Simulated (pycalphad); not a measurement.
Source of the numbers: pycalphad with the COST 507 light-alloy database (1999); pressure 1 atm. The data set is of 1999 and partly superseded. Phase fractions are per mole of atoms.

Question: Give the equilibrium state of Ta-0.65Al (at.%) at 550 K.

Answer: bcc, fraction 0.980, with 0.12 Al at.%; SIGMA, fraction 0.020, with 26.7 Al at.%.

Database names, with the compositions (at.%) that they take in these runs: SIGMA: Ta 73 Al 27.
